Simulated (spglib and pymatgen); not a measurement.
NdSiPd in Pnma

Space group Pnma (No. 62); a = 21.8452 Å, b = 4.4075 Å, c = 7.5491 Å, α = 90.00°, β = 90.00°, γ = 90.00°

```json
[
 {"atom": "Nd", "site": "4c", "symmetry": ".m.", "x": "0.1674", "y": "0.7500", "z": "0.2058"},
 {"atom": "Nd", "site": "4c", "symmetry": ".m.", "x": "0.1661", "y": "0.2500", "z": "0.7961"},
 {"atom": "Nd", "site": "4c", "symmetry": ".m.", "x": "0.0020", "y": "0.2500", "z": "0.7126"},
 {"atom": "Si", "site": "4c", "symmetry": ".m.", "x": "0.0711", "y": "0.2500", "z": "0.0925"},
 {"atom": "Si", "site": "4c", "symmetry": ".m.", "x": "0.2728", "y": "0.2500", "z": "0.0858"},
 {"atom": "Si", "site": "4c", "symmetry": ".m.", "x": "0.3936", "y": "0.2500", "z": "0.0857"},
 {"atom": "Pd", "site": "4c", "symmetry": ".m.", "x": "0.2369", "y": "0.2500", "z": "0.4182"},
 {"atom": "Pd", "site": "4c", "symmetry": ".m.", "x": "0.4358", "y": "0.2500", "z": "0.4183"},
 {"atom": "Pd", "site": "4c", "symmetry": ".m.", "x": "0.0943", "y": "0.2500", "z": "0.4206"}
]
```

Q: Generate every atomic position in the conventional cell.

A: 36 atoms, in fractional coordinates:

```json
[
 {"atom": "Nd", "x": "0.1674", "y": "0.7500", "z": "0.2058"},
 {"atom": "Nd", "x": "0.3326", "y": "0.2500", "z": "0.7058"},
 {"atom": "Nd", "x": "0.6674", "y": "0.7500", "z": "0.2942"},
 {"atom": "Nd", "x": "0.8326", "y": "0.2500", "z": "0.7942"},
 {"atom": "Nd", "x": "0.1661", "y": "0.2500", "z": "0.7961"},
 {"atom": "Nd", "x": "0.3339", "y": "0.7500", "z": "0.2961"},
 {"atom": "Nd", "x": "0.6661", "y": "0.2500", "z": "0.7039"},
 {"atom": "Nd", "x": "0.8339", "y": "0.7500", "z": "0.2039"},
 {"atom": "Nd", "x": "0.0020", "y": "0.2500", "z": "0.7126"},
 {"atom": "Nd", "x": "0.4980", "y": "0.7500", "z": "0.2126"},
 {"atom": "Nd", "x": "0.5020", "y": "0.2500", "z": "0.7874"},
 {"atom": "Nd", "x": "0.9980", "y": "0.7500", "z": "0.2874"},
 {"atom": "Si", "x": "0.0711", "y": "0.2500", "z": "0.0925"},
 {"atom": "Si", "x": "0.4289", "y": "0.7500", "z": "0.5925"},
 {"atom": "Si", "x": "0.5711", "y": "0.2500", "z": "0.4075"},
 {"atom": "Si", "x": "0.9289", "y": "0.7500", "z": "0.9075"},
 {"atom": "Si", "x": "0.2272", "y": "0.7500", "z": "0.5858"},
 {"atom": "Si", "x": "0.2728", "y": "0.2500", "z": "0.0858"},
 {"atom": "Si", "x": "0.7272", "y": "0.7500", "z": "0.9142"},
 {"atom": "Si", "x": "0.7728", "y": "0.2500", "z": "0.4142"},
 {"atom": "Si", "x": "0.1064", "y": "0.7500", "z": "0.5857"},
 {"atom": "Si", "x": "0.3936", "y": "0.2500", "z": "0.0857"},
 {"atom": "Si", "x": "0.6064", "y": "0.7500", "z": "0.9143"},
 {"atom": "Si", "x": "0.8936", "y": "0.2500", "z": "0.4143"},
 {"atom": "Pd", "x": "0.2369", "y": "0.2500", "z": "0.4182"},
 {"atom": "Pd", "x": "0.2631", "y": "0.7500", "z": "0.9182"},
 {"atom": "Pd", "x": "0.7369", "y": "0.2500", "z": "0.0818"},
 {"atom": "Pd", "x": "0.7631", "y": "0.7500", "z": "0.5818"},
 {"atom": "Pd", "x": "0.0642", "y": "0.7500", "z": "0.9183"},
 {"atom": "Pd", "x": "0.4358", "y": "0.2500", "z": "0.4183"},
 {"atom": "Pd", "x": "0.5642", "y": "0.7500", "z": "0.5817"},
 {"atom": "Pd", "x": "0.9358", "y": "0.2500", "z": "0.0817"},
 {"atom": "Pd", "x": "0.0943", "y": "0.2500", "z": "0.4206"},
 {"atom": "Pd", "x": "0.4057", "y": "0.7500", "z": "0.9206"},
 {"atom": "Pd", "x": "0.5943", "y": "0.2500", "z": "0.0794"},
 {"atom": "Pd", "x": "0.9057", "y": "0.7500", "z": "0.5794"}
]
```

Coordinates from mp-1210017 of the Materials Project (computed, not measured). (spglib and pymatgen; tolerance 0.01 Å.)
